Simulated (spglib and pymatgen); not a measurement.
**TaPt$_{2}$ in Cmcm**

```cif
data_Pt8Ta4
_chemical_formula_sum 'Ta4 Pt8'
_space_group_name_H-M_alt 'Cmcm'
_space_group_IT_number 63
_space_group_name_Hall '-C 2c 2'
_cell_length_a 8.43935
_cell_length_b 4.81645
_cell_length_c 4.76961
_cell_angle_alpha 90.000
_cell_angle_beta 90.000
_cell_angle_gamma 90.000
loop_
_atom_site_label
_atom_site_type_symbol
_atom_site_symmetry_multiplicity
_atom_site_Wyckoff_symbol
_atom_site_fract_x
_atom_site_fract_y
_atom_site_fract_z
_atom_site_occupancy
Ta1 Ta 4 c 0.00000 0.23086 0.25000 1
Pt1 Pt 8 g 0.33784 0.21806 0.25000 1
```

### Question
Decompose the zone-centre vibrations into irreducible representations and say which are IR or Raman active.

### Answer
Point group mmm, 6 atoms in the primitive cell, 18 modes. Γ = 3Ag + 3B1g + B2g + 2B3g + Au + 2B1u + 3B2u + 3B3u. Acoustic: B1u + B2u + B3u. IR active: B1u + 2B2u + 2B3u. Raman active: 3Ag + 3B1g + B2g + 2B3g. Silent: Au. (Labels as in phonopy's character tables, standard setting.)

Coordinates from mp-30849 of the Materials Project (computed, not measured). Analysis: spglib and pymatgen, 0.01 Å.
